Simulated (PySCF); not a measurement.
Gas-phase reaction: SiOCl2 + Cl2 → SiCl3 + ClO

Energies from PySCF (xtb for GFN2), thermal terms from the rigid-rotor harmonic-oscillator model, ideal gas at 1 bar. † marks an energy on the PBE0/def2-TZVP geometry and frequencies; other levels use their own. 6-31G* has spherical d functions here. Open shells (unrestricted): SiCl3 (multiplicity 2), ClO (multiplicity 2, electronic degeneracy 4); the rest are closed-shell singlets. GFN2 has no spin-polarisation term. Spin-orbit splitting is ignored; it lowers the true energy and changes the entropy of ClO. B3LYP is the form with VWN-RPA correlation. SiOCl2: computed as isolated molecules; such fragments, hydroxides, amides, oligomers or adducts are transient or little studied in the gas. The harmonic model lacks anharmonicity and excited electronic states, which grow with temperature; levels with a mode under 35 cm⁻¹ are left out.

| level | ΔE electronic, kJ | ΔH°(298 K), kJ | ΔS°(298 K), J/K | ΔG°(800 K), kJ |
|---|---|---|---|---|
| B3LYP/6-31G* | 198 | 195 | 22 | 177 |
| B3LYP/def2-TZVP† | 217 | 215 | 22 | 196 |
| GFN2-xTB | 484 | 480 | 24 | 460 |
| M06-2X/def2-TZVP† | 224 | 222 | 22 | 203 |
| PBE/def2-SVP | 197 | 194 | 22 | 176 |
| PBE/def2-TZVP† | 209 | 206 | 22 | 187 |
| PBE0/def2-TZVP | 201 | 198 | 22 | 179 |
| r2SCAN/def2-TZVP† | 199 | 196 | 22 | 177 |
| LDA/def2-TZVP† | 236 | 233 | 22 | 215 |
| ωB97M-V/def2-TZVP† | 233 | 230 | 22 | 211 |
ΔH° is lowest at PBE/def2-SVP and highest at GFN2-xTB. No reference value is set beside these.
